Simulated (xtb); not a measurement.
Input file for xtb: GFN-FF on CH5BOS (SMILES CB(O)S).

```
$ xtb mol.xyz --gfnff --sp --chrg 0 --uhf 0
9

C     -1.03826666    -0.34017732    -0.09726556
B      0.31533750     0.37373307     0.23907562
O      0.31170392     1.70921533     0.50613757
S      1.91979051    -0.51750634     0.29218591
H     -1.25531983    -1.12969448     0.62753177
H     -0.99781148    -0.82289931    -1.07734476
H     -1.87180718     0.36349427    -0.09559274
H      1.16962923     2.09722574     0.70844633
H      1.44674400    -1.73339097    -0.01986687
```

It printed:

```
[...]
           -------------------------------------------------
          |                Calculation Setup                |
           -------------------------------------------------



          ==================== Thresholds ====================
          CN  :   150.00000
          rep :   500.00000
          disp:  2500.00000
          HB1 :   250.00000
          HB2 :   450.00000

          Pauling EN used:
          Z : 1  EN :  2.20
          Z : 5  EN :  2.04
          Z : 6  EN :  2.55
          Z : 8  EN :  3.44
          Z :16  EN :  2.58
          electric field strengths (au): 0.000

           -------------------------------------------------
          |           Force Field Initialization            |
           -------------------------------------------------

          distances ...
          ----------------------------------------
          generating topology and atomic info file ...
          pair mat ...
          computing topology distances matrix with Floyd-Warshall algo ...
          making topology EEQ charges ...
          #fragments for EEQ constrain: 1
          ----------------------------------------
          generating topology and atomic info file ...
          pair mat ...
          computing topology distances matrix with Floyd-Warshall algo ...
          making topology EEQ charges ...
          #fragments for EEQ constrain: 1
          rings ...
          # BATM   34
          # H in HB   2
          doing iterative Hueckel for 1 subsystem(s) ...

  atom   neighbors  erfCN metchar sp-hybrid imet pi  qest     coordinates
    1  C       4    3.48   0.00         3    0    0  -0.060   -1.962040   -0.642842   -0.183805
    2  B       3    2.78   0.01         2    0    1   0.116    0.595902    0.706253    0.451787
    3  O       2    1.92   0.00         3    0    1  -0.429    0.589035    3.229949    0.956461
    4  S       2    1.92   0.00         3    0    1  -0.100    3.627878   -0.977945    0.552151
    5  H       1    0.97   0.00         0    0    0   0.055   -2.372211   -2.134813    1.185863
    6  H       1    0.97   0.00         0    0    0   0.055   -1.885590   -1.555054   -2.035887
    7  H       1    0.97   0.00         0    0    0   0.055   -3.537203    0.686905   -0.180644
    8  H       1    0.97   0.00         0    0    0   0.233    2.210279    3.963182    1.338770
    9  H       1    0.98   0.00         0    0    0   0.076    2.733950   -3.275634   -0.037543

          #atoms :   9
          #bonds :   8
          #angl  :   11
          #tors  :   11
          #nmol  :   1
          #optfrag :   1
           -------------------------------------------------
          |                   G F N - F F                   |
          |          A general generic force-field          |
          |                  Version 1.0.3                  |
           -------------------------------------------------
          Number of HB bonds (bound hydrogen)     0
          Number of HB bonds (unbound hydrogen)   12
          Number of XB bonds                      0

 E+G (total)                   0 d,  0 h,  0 min,  0.000 sec
 distance/D3 list               ...        0 min,  0.000 sec (  0.865%)
 non bonded repulsion           ...        0 min,  0.000 sec ( 15.098%)
 dCN                            ...        0 min,  0.000 sec (  4.897%)
 EEQ energy and q               ...        0 min,  0.000 sec (  9.736%)
 D3                             ...        0 min,  0.000 sec ( 13.898%)
 EEQ gradient                   ...        0 min,  0.000 sec (  2.795%)
 bonds                          ...        0 min,  0.000 sec (  9.537%)
Note: The following floating-point exceptions are signalling: IEEE_UNDERFLOW_FLAG IEEE_DENORMAL
normal termination of xtb
 bend and torsion               ...        0 min,  0.000 sec ( 14.605%)
 bonded ATM                     ...        0 min,  0.000 sec (  5.071%)
 HB/XB (incl list setup)        ...        0 min,  0.000 sec ( 19.238%)

         :::::::::::::::::::::::::::::::::::::::::::::::::::::
         ::                     SUMMARY                     ::
         :::::::::::::::::::::::::::::::::::::::::::::::::::::
         :: total energy              -1.077974164872 Eh    ::
         :: gradient norm              0.024169074703 Eh/a0 ::
         ::.................................................::
         :: bond energy               -1.067342336887 Eh    ::
         :: angle energy               0.002196128140 Eh    ::
         :: torsion energy             0.000310467901 Eh    ::
         :: repulsion energy           0.056116599505 Eh    ::
         :: electrostat energy        -0.065674020596 Eh    ::
         :: dispersion energy         -0.003409753090 Eh    ::
         :: HB energy                 -0.000000022892 Eh    ::
         :: XB energy                  0.000000000000 Eh    ::
         :: bonded atm energy         -0.000171226953 Eh    ::
         :: external energy            0.000000000000 Eh    ::
         :: add. restraining           0.000000000000 Eh    ::
         :: total charge               0.000000000000 e     ::
         :::::::::::::::::::::::::::::::::::::::::::::::::::::

           -------------------------------------------------
          |                Property Printout                |
           -------------------------------------------------

molecular dipole:
                 x           y           z       tot (Debye)
 q only:       -0.232      -0.517      -0.136       1.481

           -------------------------------------------------
          | TOTAL ENERGY               -1.077974164872 Eh   |
          | GRADIENT NORM               0.024169074703 Eh/α |
           -------------------------------------------------
########################################################################
[WARNING] Runtime exception occurred
-1- gfnff_setup: Could not read topology file.
########################################################################

------------------------------------------------------------------------
------------------------------------------------------------------------
 total:
 SCF:
```

The run finished.

Cost: around 0.020 core-seconds (rough).
